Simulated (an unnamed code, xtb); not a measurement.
Breaking a bond: FBe (cation, charge +1), lowest singlet found (which spin is the ground state isn't settled by this scan). Each curve is given relative to its own lowest point between 1.20 and 1.66 Å, where full CI is lowest.

| R / Å | A | B | C |
|---|---|---|---|
| 1.11 | 207.0 | 180.5 | 207.0 |
| 1.20 | 68.3 | 49.0 | 68.3 |
| 1.27 | 17.0 | 8.5 | 17.0 |
| 1.32 | 1.2 | 0.0 | 1.2 |
| 1.39 | 0.0 | 6.6 | 0.0 |
| 1.44 | 10.3 | 20.0 | 10.3 |
| 1.49 | 27.5 | 38.1 | 27.5 |
| 1.53 | 45.0 | 54.7 | 45.0 |
| 1.59 | 75.8 | 82.0 | 75.8 |
| 1.66 | 116.6 | 115.4 | 116.6 |
| 1.74 | 166.8 | 153.8 | 166.8 |
| 1.83 | 224.8 | 195.2 | 224.8 |
| 1.92 | 282.2 | 233.6 | 282.2 |
| 2.07 | 372.3 | 289.1 | 372.3 |
| 2.22 | 452.7 | 334.2 | 443.7 |
| 2.44 | 551.7 | 384.4 | 501.9 |
| 2.69 | 639.8 | — | 524.5 |

Energies in kJ/mol.

### Question
Which curve belongs to which method? The methods are xtb with GFN1-xTB; restricted CAM-B3LYP/cc-pVDZ in the unnamed code; the unnamed code with unrestricted CAM-B3LYP/cc-pVDZ.

### Answer
A is RKS-CAM-B3LYP; B is GFN1-xTB; C is UKS-CAM-B3LYP.

A dash means that the run gave no value there, or that the column was ended at a point which the program doubted or which failed a test of continuity chosen for this set; such a test can also cut sound points.

The scan ran from 1.11 to 5.19 Å; beyond the distances shown full CI changes its symmetry label. The restricted form behind RKS-CAM-B3LYP keeps the bonding electrons paired and can't separate into open-shell fragments. The unrestricted determinant behind UKS-CAM-B3LYP is spin-contaminated at 2.22 to 2.69 Å (<S²> up to 1.0, against 0.00 for a pure singlet).
